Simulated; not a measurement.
# A defect in a wire: armchair SiC nanoribbon (N = 4, H edges), divacancy of Si and C

Aim: how much does this defect scatter, and at which energies?

Program: an electronic-structure code. Level of theory: DFT PBE, plane waves, PAW; relaxation of a wire's period, in the first sound run; inputs show where later runs differ. Results are calculated unless marked as measured.

## Step 1: The starting structure

The cell holds 12 atoms: 4 Si, 4 C and 4 H. Cell: a = 14.110 Å, b = 7.000 Å, c = 5.370 Å, α = 90.0°, β = 90.0°, γ = 90.0°. Vacuum lies along a and b. The structure's axis is c.

## Step 2: Relaxing the period

Band widths follow the bond lengths, so the wire is relaxed first. The atoms and the third cell vector are free; the box across stays fixed as vacuum. A Fermi-Dirac smearing is set since the result may be a metal. The pressure printed is a third of the stress's trace over the whole box, vacuum included; only the stress along the axis is relaxed.

Input file input.yaml:

```yaml
crystal:
  lattice:
    - [14.11, 0.0, 0.0]
    - [0.0, 7.0, 0.0]
    - [0.0, 0.0, 5.37]
  atoms:
    - { symbol: Si, position: [0.335205958, 0.5, 0.0] }
    - { symbol: Si, position: [0.554934587, 0.5, 0.0] }
    - { symbol: C, position: [0.335205958, 0.5, 0.333333333] }
    - { symbol: C, position: [0.554934587, 0.5, 0.333333333] }
    - { symbol: H, position: [0.751953832, 0.5, 0.367783985] }
    - { symbol: H, position: [0.269532877, 0.5, 0.432960894] }
    - { symbol: Si, position: [0.445070273, 0.5, 0.5] }
    - { symbol: Si, position: [0.664798901, 0.5, 0.5] }
    - { symbol: C, position: [0.445070273, 0.5, 0.833333333] }
    - { symbol: C, position: [0.664798901, 0.5, 0.833333333] }
    - { symbol: H, position: [0.248051028, 0.5, 0.867783985] }
    - { symbol: H, position: [0.730471983, 0.5, 0.932960894] }
kpoints:
  mp_grid: { grid: [1, 1, 15] }
scf:
  occupations: { method: fermi_dirac, width: 0.05 }
hamiltonian:
  xc: pbe
relax:
  cell: { fix: [a, b, alpha, beta, gamma] }
  max_steps: 60
```

The run is started by

```
dft run input.yaml --threads 4 --pin off --max-ram 16384MiB --backend cpu --events-out ev --progress --plain --runs-dir out
```

Numbers of over 12 decimals in the logs are rounded to 6 here.

Output:

```text
Engine: dft, aarch64-unknown-linux-gnu
Pseudopotentials: kind: paw
Pseudopotential: Si, paw, valence charge 4, recommended cutoff 420 eV (normal), Si.paw
Pseudopotential: C, paw, valence charge 4, recommended cutoff 420 eV (normal), C.paw
Pseudopotential: H, paw, valence charge 1, recommended cutoff 420 eV (normal), H.paw
Functional definition: PBE
  parameter kappa = 0.804
  parameter beta = 0.066725
  exchange = pbe_x(kappa = kappa, mu = beta*pi^2/3)
  correlation = pbe_c(beta = beta)
Crystal: 12 atoms, lattice volume = 530.395 Å³
Basis set: ecut = 420 eV, 10377 PW (Γ), exchange–correlation on 192×96×72 points (8 copies of the dense FFT grid, shifted against one another)
Bands: 30, of which v1, the nominal top of the filled ones, is band 18 counted from 1 (17 counted from 0)
Symmetry: 4 space group operations
Space group: Pmc21 (ITA 26), of the structure as read, at distance tolerance 8.1e-5 Å
k-points: 8 of 15 (time reversal used)
Non-local potential: Si, projectors of the file, l = 0: 2, l = 1: 2, l = 2: 2
Non-local potential: C, projectors of the file, l = 0: 2, l = 1: 2, l = 2: 1
Non-local potential: H, projectors of the file, l = 0: 2, l = 1: 1
PAW form: soft (Blöchl's): semilocal exchange-correlation on the pseudo side does not see the compensation charge
PAW one-centre angular grid: Si, 110 points (default); XC on 64 Gauss nodes
PAW one-centre angular grid: C, 110 points (default); XC on 64 Gauss nodes
PAW one-centre angular grid: H, 110 points (default); XC on 64 Gauss nodes
Initial density: superposition of atomic densities (neutral atoms: chi_scale 0, normalization atom), corrected by the library's trained network
Initial wavefunctions: pseudopotential atomic-orbital guess
Functional: x = pbe(κ = 0.804, μ = 0.219515), c = pbe(β = 0.066725)
SCF iter   1: F=—  HF=-3606.850617 eV  |F-HF|=—  |Δ(HF+E_count)|=         —  Δρ=1.90e-3  dr2=2.77e-2  ethr=1.77e-3  ⟨swp⟩=8.0  Hψ=1485  notcnv=0  defer=9
preconditioner: auto → Resta (q_TF=auto, 1.743 Å⁻¹)  ε∞=1.9  [insulator: Δε(μ)=2.308 eV  Ē_g=10.128 eV  σ=0.050 eV  W_gap=1.00  n_scr=50 (ndim 8)  ℏωp=9.7 eV  f_vac=0.605  D(μ)=0.00/eV (n_scr^D=0)  ε∞_Penn≈1.9  vacuum switching on, ρ_ref=7.4e-3 e/Å³]
SCF iter   2: F=—  HF=-3606.861300 eV  |F-HF|=—  |Δ(HF+E_count)|=   1.07e-2  Δρ=1.03e-3  dr2=7.40e-3  ethr=7.70e-5  ⟨swp⟩=2.1  Hψ=435  notcnv=0  defer=44
SCF iter   3: F=—  HF=-3606.865566 eV  |F-HF|=—  |Δ(HF+E_count)|=   4.27e-3  Δρ=5.45e-4  dr2=2.55e-3  ethr=2.06e-5  ⟨swp⟩=2.2  Hψ=374  notcnv=0  defer=44
SCF iter   4: F=—  HF=-3606.866311 eV  |F-HF|=—  |Δ(HF+E_count)|=   7.44e-4  Δρ=1.08e-4  dr2=8.21e-5  ethr=7.07e-6  ⟨swp⟩=2.9  Hψ=390  notcnv=0  defer=44
SCF iter   5: F=—  HF=-3606.866762 eV  |F-HF|=—  |Δ(HF+E_count)|=   4.51e-4  Δρ=4.12e-5  dr2=9.03e-6  ethr=2.28e-7  ⟨swp⟩=2.9  Hψ=383  notcnv=0  defer=44
SCF iter   6: F=—  HF=-3606.866768 eV  |F-HF|=—  |Δ(HF+E_count)|=   6.06e-6  Δρ=1.36e-5  dr2=1.22e-6  ethr=2.51e-8  ⟨swp⟩=2.1  Hψ=322  notcnv=0  defer=44
SCF iter   7: F=—  HF=-3606.866768 eV  |F-HF|=—  |Δ(HF+E_count)|=   8.67e-7  Δρ=5.10e-6  dr2=1.90e-7  ethr=3.40e-9  ⟨swp⟩=2.0  Hψ=340  notcnv=0  defer=44
SCF iter   8: F=-3606.866769 eV  HF=-3606.866768 eV  |F-HF|=1.76e-8  |Δ(HF+E_count)|=   3.10e-8  Δρ=1.17e-6  dr2=4.29e-9  ethr=2.78e-10  ⟨swp⟩=5.0  Hψ=778  notcnv=0
SCF 1 converged in 8 iterations: F = -3606.866769 eV  dr2 = 4.29e-9
  greatest PAW one-centre occupation: 0.652 electrons in one spin orbital (limit 2), on the C atom at site 9 (counted from 0), in its partial waves of l = 0
relax step   1: F+E_penalty+E_count = -3606.86676850 eV  Δ(F+E_penalty+E_count) = +0.000e0 eV  max|allowed force component| = 1.905e0 eV/Å  Δτ_max = 0.0000 Å  P = +0.163 GPa  Ω = 530.395 Å³  fix = [a, b, alpha, beta, gamma]  reactions: a +0.550, b +0.262 GPa  (8 SCF iters, dr2 threshold 1.00e-7 eV, accepted)
Crystal: 12 atoms, lattice volume = 533.774 Å³
Basis set: ecut = 420 eV, 10423 PW (Γ), exchange–correlation on 192×96×72 points (8 copies of the dense FFT grid, shifted against one another)
Initial density: handed on by an earlier stage of this run
Initial wavefunctions: those handed on with the density
iter 1 solved again at ethr=7.78e-5 eV; its pass at ethr=3.10e-3 eV (dr2=2.80e-2 eV) is discarded
SCF iter   1: F=—  HF=-3607.049860 eV  |F-HF|=—  |Δ(HF+E_count)|=         —  Δρ=2.85e-3  dr2=2.83e-2  ethr=7.78e-5  ⟨swp⟩=3.0  Hψ=1429  notcnv=0
preconditioner: auto → Resta (q_TF=auto, 1.741 Å⁻¹)  ε∞=1.9  [insulator: Δε(μ)=2.393 eV  Ē_g=10.110 eV  σ=0.050 eV  W_gap=1.00  n_scr=50 (ndim 8)  ℏωp=9.6 eV  f_vac=0.607  D(μ)=0.00/eV (n_scr^D=0)  ε∞_Penn≈1.9  vacuum switching on, ρ_ref=7.4e-3 e/Å³]
SCF iter   2: F=—  HF=-3607.044736 eV  |F-HF|=—  |Δ(HF+E_count)|=   5.12e-3  Δρ=1.31e-3  dr2=5.42e-3  ethr=7.78e-5  ⟨swp⟩=2.0  Hψ=354  notcnv=0
SCF iter   3: F=—  HF=-3607.044503 eV  |F-HF|=—  |Δ(HF+E_count)|=   2.32e-4  Δρ=4.23e-4  dr2=1.29e-3  ethr=1.51e-5  ⟨swp⟩=3.0  Hψ=414  notcnv=0
SCF iter   4: F=—  HF=-3607.044292 eV  |F-HF|=—  |Δ(HF+E_count)|=   2.12e-4  Δρ=1.29e-4  dr2=1.20e-4  ethr=3.59e-6  ⟨swp⟩=2.2  Hψ=362  notcnv=0
SCF iter   5: F=—  HF=-3607.044694 eV  |F-HF|=—  |Δ(HF+E_count)|=   4.02e-4  Δρ=2.94e-5  dr2=4.28e-6  ethr=3.35e-7  ⟨swp⟩=2.2  Hψ=341  notcnv=0
SCF iter   6: F=-3607.044696 eV  HF=-3607.044696 eV  |F-HF|=2.99e-7  |Δ(HF+E_count)|=   2.23e-6  Δρ=1.08e-5  dr2=6.58e-7  ethr=3.33e-9  ⟨swp⟩=5.0  Hψ=814  notcnv=0
SCF 2 converged in 6 iterations: F = -3607.044696 eV  dr2 = 6.58e-7
relax step   2: F+E_penalty+E_count = -3607.04469575 eV  Δ(F+E_penalty+E_count) = -1.779e-1 eV  max|allowed force component| = 7.860e-1 eV/Å  Δτ_max = 0.0513 Å  P = +0.033 GPa  Ω = 533.774 Å³  energy of the carried Pulay correction = -1.236e-3 eV  fix = [a, b, alpha, beta, gamma]  reactions: a +0.191, b +0.252 GPa  (6 SCF iters, dr2 threshold 1.20e-6 eV, accepted)
Crystal: 12 atoms, lattice volume = 534.682 Å³
Basis set: ecut = 420 eV, 10451 PW (Γ), exchange–correlation on 192×96×72 points (8 copies of the dense FFT grid, shifted against one another)
iter 1 solved again at ethr=3.98e-5 eV; its pass at ethr=3.10e-3 eV (dr2=1.43e-2 eV) is discarded
SCF iter   1: F=—  HF=-3607.080158 eV  |F-HF|=—  |Δ(HF+E_count)|=         —  Δρ=1.95e-3  dr2=1.48e-2  ethr=3.98e-5  ⟨swp⟩=3.4  Hψ=1210  notcnv=0
preconditioner: auto → Resta (q_TF=auto, 1.740 Å⁻¹)  ε∞=1.9  [insulator: Δε(μ)=2.495 eV  Ē_g=10.145 eV  σ=0.050 eV  W_gap=1.00  n_scr=50 (ndim 8)  ℏωp=9.6 eV  f_vac=0.606  D(μ)=0.00/eV (n_scr^D=0)  ε∞_Penn≈1.9  vacuum switching on, ρ_ref=7.5e-3 e/Å³]
SCF iter   2: F=—  HF=-3607.077403 eV  |F-HF|=—  |Δ(HF+E_count)|=   2.75e-3  Δρ=8.30e-4  dr2=2.47e-3  ethr=3.98e-5  ⟨swp⟩=2.0  Hψ=340  notcnv=0
SCF iter   3: F=—  HF=-3607.077269 eV  |F-HF|=—  |Δ(HF+E_count)|=   1.34e-4  Δρ=4.12e-4  dr2=7.12e-4  ethr=6.86e-6  ⟨swp⟩=2.0  Hψ=347  notcnv=0
SCF iter   4: F=—  HF=-3607.077622 eV  |F-HF|=—  |Δ(HF+E_count)|=   3.53e-4  Δρ=9.68e-5  dr2=4.17e-5  ethr=1.98e-6  ⟨swp⟩=2.2  Hψ=363  notcnv=0
SCF iter   5: F=—  HF=-3607.077627 eV  |F-HF|=—  |Δ(HF+E_count)|=   4.57e-6  Δρ=2.45e-5  dr2=3.46e-6  ethr=1.16e-7  ⟨swp⟩=2.5  Hψ=395  notcnv=0
SCF iter   6: F=-3607.077627 eV  HF=-3607.077627 eV  |F-HF|=7.19e-8  |Δ(HF+E_count)|=   6.48e-8  Δρ=8.75e-6  dr2=3.77e-7  ethr=3.33e-9  ⟨swp⟩=5.0  Hψ=787  notcnv=0
SCF 3 converged in 6 iterations: F = -3607.077627 eV  dr2 = 3.77e-7
  greatest PAW one-centre occupation: 0.654 electrons in one spin orbital (limit 2), on the C atom at site 9 (counted from 0), in its partial waves of l = 0
relax step   3: F+E_penalty+E_count = -3607.07762691 eV  Δ(F+E_penalty+E_count) = -3.293e-2 eV  max|allowed force component| = 8.181e-2 eV/Å  Δτ_max = 0.0297 Å  P = +0.112 GPa  Ω = 534.682 Å³  energy of the carried Pulay correction = -1.567e-3 eV  fix = [a, b, alpha, beta, gamma]  reactions: a +0.039, b +0.246 GPa  (6 SCF iters, dr2 threshold 1.20e-6 eV, accepted)
[...]
relax step   4: F+E_penalty+E_count = -3607.07815633 eV  Δ(F+E_penalty+E_count) = -5.294e-4 eV  max|allowed force component| = 1.563e-2 eV/Å  Δτ_max = 0.0037 Å  P = +0.083 GPa  Ω = 534.710 Å³  energy of the carried Pulay correction = -1.577e-3 eV  fix = [a, b, alpha, beta, gamma]  reactions: a +0.003, b +0.246 GPa  (5 SCF iters, dr2 threshold 4.18e-7 eV, accepted)
[...]
relax step   5: F+E_penalty+E_count = -3607.07819490 eV  Δ(F+E_penalty+E_count) = -3.857e-5 eV  max|allowed force component| = 2.198e-3 eV/Å  Δτ_max = 0.0034 Å  P = +0.082 GPa  Ω = 534.748 Å³  energy of the carried Pulay correction = -1.591e-3 eV  fix = [a, b, alpha, beta, gamma]  reactions: a +0.000, b +0.246 GPa  (5 SCF iters, dr2 threshold 1.53e-8 eV, accepted)
Basis set: ecut = 420 eV, 10451 PW (Γ), exchange–correlation on 192×96×80 points (8 copies of the dense FFT grid, shifted against one another)
Initial wavefunctions: pseudopotential atomic-orbital guess (no wavefunctions were taken with the density)
iter 1 solved again at ethr=2.29e-6 eV; its pass at ethr=3.10e-3 eV (dr2=8.25e-4 eV) is discarded
SCF iter   1: F=—  HF=-3607.079180 eV  |F-HF|=—  |Δ(HF+E_count)|=         —  Δρ=3.69e-5  dr2=4.01e-7  ethr=2.29e-6  ⟨swp⟩=4.2  Hψ=2157  notcnv=0
eigensolver tolerance schedule: the retry pair's looser diagonalisation over-reported the residual by 2053.91 of it (diagonalisation noise at an unbounded share of the residual, at the tolerance the schedule requests for it); recorded, not acted on — ethr = c·dr2/N_el stays at c = 1.0e-1
preconditioner: auto → Resta (q_TF=auto, 1.740 Å⁻¹)  ε∞=1.9  [insulator: Δε(μ)=2.478 eV  Ē_g=10.141 eV  σ=0.050 eV  W_gap=1.00  n_scr=50 (ndim 8)  ℏωp=9.6 eV  f_vac=0.605  D(μ)=0.00/eV (n_scr^D=0)  ε∞_Penn≈1.9  vacuum switching on, ρ_ref=7.5e-3 e/Å³]
SCF iter   2: F=—  HF=-3607.079640 eV  |F-HF|=—  |Δ(HF+E_count)|=   4.60e-4  Δρ=1.85e-5  dr2=9.34e-8  ethr=1.12e-9  ⟨swp⟩=3.4  Hψ=504  notcnv=0
SCF iter   3: F=—  HF=-3607.079869 eV  |F-HF|=—  |Δ(HF+E_count)|=   2.29e-4  Δρ=2.15e-6  dr2=1.09e-8  ethr=2.59e-10  ⟨swp⟩=2.5  Hψ=416  notcnv=0
SCF iter   4: F=—  HF=-3607.079873 eV  |F-HF|=—  |Δ(HF+E_count)|=   3.60e-6  Δρ=8.26e-7  dr2=3.17e-9  ethr=3.04e-11  ⟨swp⟩=2.0  Hψ=384  notcnv=0
SCF iter   5: F=—  HF=-3607.079873 eV  |F-HF|=—  |Δ(HF+E_count)|=   4.16e-7  Δρ=2.16e-7  dr2=2.25e-10  ethr=8.81e-12  ⟨swp⟩=2.0  Hψ=384  notcnv=0
SCF iter   6: F=-3607.079873 eV  HF=-3607.079873 eV  |F-HF|=3.34e-10  |Δ(HF+E_count)|=   3.26e-9  Δρ=9.70e-8  dr2=5.61e-11  ethr=1.00e-12  ⟨swp⟩=5.0  Hψ=781  notcnv=0
SCF 6 converged in 6 iterations: F = -3607.079873 eV  dr2 = 5.61e-11
relax step   6: F+E_penalty+E_count = -3607.07987344 eV  Δ(F+E_penalty+E_count) = -1.679e-3 eV  max|allowed force component| = 2.430e-3 eV/Å  Δτ_max = 0.0000 Å  P = +0.085 GPa  Ω = 534.748 Å³  fix = [a, b, alpha, beta, gamma]  reactions: a -0.001, b +0.249 GPa  stress off target by 7.44e-3 GPa on what of the cell is left free  SCF on the basis re-selected at this cell (its energy is not comparable with the rows above)  (6 SCF iters)
basis re-selected at this cell: Δ(F+E_penalty+E_count) = -1.679e-3 eV, ΔP = +0.003 GPa vs the last step (what re-selecting the basis moved, of the pressure what is left beyond the Pulay correction that the steps carried, after the strain that the cell walked since its last selection, with what the two solves' SCF thresholds leave and, on support functions, any second-order correction that the steps lacked; it is no measure of the basis error at this ecutwfc). The dense FFT grid was sized anew with the basis: this SCF ran on 96×48×40 points, the steps before it on 96×48×36, so part of this shift can come from that change (see relax.cell in the input reference). [rest of the remark cut]
SCF converged after 6 iterations
Free energy (F): -3607.079873 eV
Harris-Foulkes:  -3607.079873 eV  (|F-HF|=3.34e-10)
Internal energy: -3607.079873 eV  (E = F + TS)
E sigma→0 (E₀):  -3607.079873 eV
Fermi energy:    -1.334856 eV
--- Per-component energies (eV) ---
  E_band       = -290.278302
  E_kinetic    = 577.101264
  E_local      = -4077.771458  (includes V_loc(G=0)·N_el)
  E_nonlocal   = 218.181465
  E_hartree    = 1750.193785
  E_xc         = -447.396591
  E_vxc        = -468.819273  (∫ρ·V_xc dr)
  E_paw        = -2450.477107  (= ΣΔE_a)
  E_vpaw       = -39.353143  (= ΣTr[D̂ρ^β])
  E_aug_tail   = -0.005087  (compensation charges beyond the density's cutoff)
  E_ewald      = 823.093856
  E_smearing   = -0.000000  (= −TS)
  E_closure    = -0.000000  (closes the sum)
  Σ components = -3607.079873   (vs F -3607.079873, Δ=0.00e0)
--- Forces (eV/Å), atoms counted from 1 ---
  atom   1  Si     0.00030635     0.00000000    -0.00242914
  atom   2  Si     0.00064480    -0.00000000     0.00142671
  atom   3  C     -0.00078455    -0.00000000     0.00138255
  atom   4  C     -0.00122331     0.00000000    -0.00110403
  atom   5  H     -0.00082388    -0.00000000     0.00180484
  atom   6  H     -0.00040970     0.00000000    -0.00107851
  atom   7  Si    -0.00064480    -0.00000000     0.00142671
  atom   8  Si    -0.00030635     0.00000000    -0.00242914
  atom   9  C      0.00122331     0.00000000    -0.00110403
  atom  10  C      0.00078455    -0.00000000     0.00138255
  atom  11  H      0.00082388    -0.00000000     0.00180484
  atom  12  H      0.00040970     0.00000000    -0.00107851
  max |Σ_I F_I| component: 4.85e-6 eV/Å
--- Stress (GPa, compression-positive) ---
       -0.001284      -0.000000       0.000000
       -0.000000       0.248756      -0.000000
        0.000000      -0.000000       0.007435
  P = ⅓ Tr σ = 0.0850 GPa (0.850 kbar)
--- Relaxed structure (5 steps of the walk, 5 accepted, 1 SCFs on fresh bases) ---
  F+E_penalty+E_count = -3607.07987344 eV   max|allowed force component| = 2.430e-3 eV/Å   (the final SCF, on the basis selected at the relaxed cell)
  cell:  # Å, volume = 534.7478 Å³
    - [14.11, 0, 0]
    - [0, 7.0, 0]
    - [0, 0, 5.414071]
  atoms:
    - { symbol: Si, position: [0.340057, 0.500000, 0.00844394] }
    - { symbol: Si, position: [0.556306, 0.500000, 0.0012451] }
    - { symbol: C, position: [0.336153, 0.500000, 0.330755] }
    - { symbol: C, position: [0.553442, 0.500000, 0.332839] }
    - { symbol: H, position: [0.751505, 0.500000, 0.370631] }
    - { symbol: H, position: [0.267523, 0.500000, 0.423498] }
    - { symbol: Si, position: [0.443694, 0.500000, 0.501245] }
    - { symbol: Si, position: [0.659943, 0.500000, 0.508444] }
    - { symbol: C, position: [0.446558, 0.500000, 0.832839] }
    - { symbol: C, position: [0.663847, 0.500000, 0.830755] }
    - { symbol: H, position: [0.248495, 0.500000, 0.870631] }
    - { symbol: H, position: [0.732477, 0.500000, 0.923498] }
```

It took 14 s on 4 threads of Arm Neoverse V2, shared host; peak memory 0.76 GiB; 53 s of CPU time.

Relaxation path:

```tsv
step	energy less that of the first step (eV)	largest force component (eV/Å)	pressure (GPa)	volume (Å³)
1	0.0000	1.9050	0.16	530.39
2	-0.1779	0.7860	0.03	533.77
3	-0.2109	0.0818	0.11	534.68
4	-0.2114	0.0156	0.08	534.71
5	-0.2114	0.0022	0.08	534.75
6*	-0.2131	0.0024	0.08	534.75
```

Relaxation steps marked * repeat the geometry before them on a plane-wave basis chosen anew for their cell, so energy and pressure can jump there.

The run keeps the 4 symmetry operations that it works with, so distortions that break them were not tested.

```tsv
cell as run	before	after	change
c (Å)	5.370	5.414	+0.8 %
```

The atoms that moved most (Å, along periodic axes as changes of fractional coordinates times the final cell, across vacuum about the mean position):

```tsv
atom	dx	dy	dz	length
Si1	0.068	0.000	0.046	0.082
Si8	-0.068	0.000	0.046	0.082
H6	-0.028	0.000	-0.051	0.059
H12	0.028	0.000	-0.051	0.059
C4	-0.021	0.000	-0.003	0.021
C9	0.021	0.000	-0.003	0.021
Si7	-0.019	0.000	0.007	0.021
Si2	0.019	0.000	0.007	0.021
```

Numbers from this step:

```yaml
cell_length_along_the_wire: 5.414 Å
```

The cell's length comes to 5.414 Å with spin left out.

[end of part 1 of 5]

[Logs are printed without paths, hosts, clocks, repeated set-up lines and the standing remarks that a program may print on its own settings, such as how far it seeks lower states.]

[Hosts, paths, dates, database ids (printed as entryN), source tags and the programs' standing remarks are cut or masked in the printed files.]
